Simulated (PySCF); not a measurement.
Gas-phase reaction: AlCH3 + 4 C3H8 + CH2NH ⇌ Al(CH3)2NH2 + 3 C4H10 (isobutane)

Energies from PySCF, thermal terms from the rigid-rotor harmonic-oscillator model, ideal gas at 1 bar. † marks an energy on the PBE0/def2-TZVP geometry and frequencies; other levels use their own. MP2 and CCSD(T) freeze the core. 6-31G* has spherical d functions here. All species are closed-shell singlets. Methyl groups turn as free rotors in Al(CH3)2NH2. AlCH3, CH2NH, Al(CH3)2NH2: computed as isolated molecules; such fragments, hydroxides, amides, oligomers or adducts are transient or little studied in the gas. MP2 isn't extrapolated to the basis-set limit; its ΔH°(298 K) is -388.3 kJ in def2-SVP and -412.0 kJ in def2-TZVPP. CCSD(T) isn't extrapolated to the basis-set limit. The harmonic model lacks anharmonicity and excited electronic states, which grow with temperature; levels with a mode under 35 cm⁻¹ are left out. Internal rotation in C3H8, C4H10 (isobutane) is treated as a harmonic vibration of one conformer, which makes the entropy rough.

| level | ΔE electronic, kJ | ΔH°(298 K), kJ | ΔS°(298 K), J/K | ΔG°(1600 K), kJ |
|---|---|---|---|---|
| BLYP/def2-TZVP† | -305 | -300 | -318 | 169 |
| CCSD(T)/def2-SVP† | -352 | -348 | -318 | 122 |
| HF/6-31G* | -304 | -301 | -322 | 178 |
| HF/def2-TZVP† | -319 | -314 | -318 | 155 |
| MP2/def2-TZVPP† | -416 | -412 | -318 | 58 |
| PBE0/def2-SVP† | -383 | -379 | -318 | 91 |
| LDA/def2-TZVP† | -447 | -443 | -318 | 27 |
| ωB97M-V/def2-TZVP† | -387 | -382 | -318 | 88 |
ΔH° is lowest at LDA/def2-TZVP† and highest at BLYP/def2-TZVP†. No reference value is set beside these.
